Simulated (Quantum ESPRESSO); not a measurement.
## Quick settings and what they miss: Be₃Fe (P1, 4 atoms in the cell)

Self-consistent single point.

```
CELL_PARAMETERS angstrom
      3.23900     0.00000     0.00000
      0.00000     3.23900     0.00000
      0.00000     0.00000     3.23900
ATOMIC_POSITIONS crystal
  Be 0.98298 0.50997 0.51550
  Be 0.53765 0.99875 0.53608
  Be 0.48064 0.50118 0.98925
  Fe 0.99873 0.99010 0.95917
```
Moments meant for the start (each program seeds them in its own way; μB, in the order of the atoms Be Be Be Fe): 0.0 0.0 0.0 4.0.

Level of theory: PBEsol, PSlibrary PAW (PBE) pseudopotentials (plane waves; Quantum ESPRESSO 7.5).

Base settings: ecutwfc = 55 Ry; ecutrho = 330 Ry; occupations = smearing; smearing = fermi-dirac; degauss = 0.0036749 Ry; nspin = 2; input_dft = pbesol; potentials = {Be: Be.pbe-n-kjpaw_psl.1.0.0.UPF, Fe: Fe.pbe-n-kjpaw_psl.1.0.0.UPF}; K_POINTS = automatic 7 7 7 0 0 0; conv_thr = 1e-10 Ry; mixing_beta = 0.3.

Tight run (finer mesh or higher cutoff; not a proven limit): ecutwfc: 55 Ry → 77 Ry; ecutrho: 330 Ry → 462 Ry; conv_thr: 1e-10 Ry → 7.3e-11 Ry; K_POINTS: automatic 7 7 7 0 0 0 → automatic 10 10 10 0 0 0. It gave Fermi level (on the code's own zero) 9.75 eV; pressure 1.88 GPa; largest force (vector length) 2.853 eV/Å; size of the cell's spin moment 1.50 μB; site moments (μB, in the program's spheres or projections) Be -0.01, Be -0.01, Be -0.01, Fe 1.41.

Quick runs, as changes from the base:
- A: the base itself
- B: ecutwfc: 55 Ry → 33 Ry; ecutrho: 330 Ry → 198 Ry; input_dft: pbesol → default; conv_thr: 1e-10 Ry → 7.3e-06 Ry; pseudopotentials: {Be: Be.pbe-n-kjpaw_psl.1.0.0.UPF, Fe: Fe.pbe-n-kjpaw_psl.1.0.0.UPF} → {Be: Be.pz-n-kjpaw_psl.1.0.0.UPF, Fe: Fe.pz-n-kjpaw_psl.1.0.0.UPF}; K_POINTS: automatic 7 7 7 0 0 0 → automatic 3 3 3 0 0 0 [LDA (PZ)]
- C: ecutwfc: 55 Ry → 28 Ry; ecutrho: 330 Ry → 168 Ry; smearing: fermi-dirac → marzari-vanderbilt; degauss: 0.0036749 Ry → 0.036749 Ry; input_dft: pbesol → default; pseudopotentials: {Be: Be.pbe-n-kjpaw_psl.1.0.0.UPF, Fe: Fe.pbe-n-kjpaw_psl.1.0.0.UPF} → {Be: Be.pz-n-kjpaw_psl.1.0.0.UPF, Fe: Fe.pz-n-kjpaw_psl.1.0.0.UPF}; K_POINTS: automatic 7 7 7 0 0 0 → automatic 4 4 4 0 0 0 [LDA (PZ)]
- D: ecutwfc: 55 Ry → 44 Ry; ecutrho: 330 Ry → 264 Ry; smearing: fermi-dirac → marzari-vanderbilt; degauss: 0.0036749 Ry → 0.0099958 Ry; K_POINTS: automatic 7 7 7 0 0 0 → automatic 6 6 6 0 0 0

Energies are extrapolated to zero smearing width, which holds to low order in the width alone (under cold and Methfessel-Paxton smearing the free energy itself is taken).

Dashes: energy of B, C, another energy zero; pressure of B, not trusted under this conv_thr with d or f elements; time of B, C, under 30 s.

† marks runs with another functional, U, potentials or spin treatment: their distance from the tight run is not a convergence error alone.

The count of work is k-points × plane waves × bands × iterations; it is no time. Core times come from one kind of shared machine and are given to one figure; runs under 30 s give none.

The starting cell comes from a database of computed structures (which also holds hypothetical and non-ambient phases and stackings), without a prior relaxation at this level. Its atoms were displaced at random from the sites of space group no. 221. With one magnetic atom in the cell only a parallel order is possible. In the base run, forces exceed 1 eV/Å.

```
run  energy less tight (meV/atom)  pressure less tight (GPa)  largest miss in a force vector (eV/Å)  size of the net moment less tight (μB/atom)  count of work / tight  core time / tight (rough)
---  ----------------------------  -------------------------  -------------------------------------  -------------------------------------------  ---------------------  -------------------------
A                             2.5                      -0.18                                  0.006                                        -0.01                   0.23                        0.2
B†                              –                          –                                  0.255                                         0.17                 0.0037                          –
C†                              –                     -15.36                                  0.285                                        -0.09                  0.018                          –
D                             6.7                      -0.54                                  0.010                                         0.01                  0.096                        0.1
```

Among the runs at the tight run's level, the energy misses run from 2.5 to 6.7 meV/atom.

Left out of this page: 2 runs of the series outside the window shown, repeating another row's setting, or not comparable.
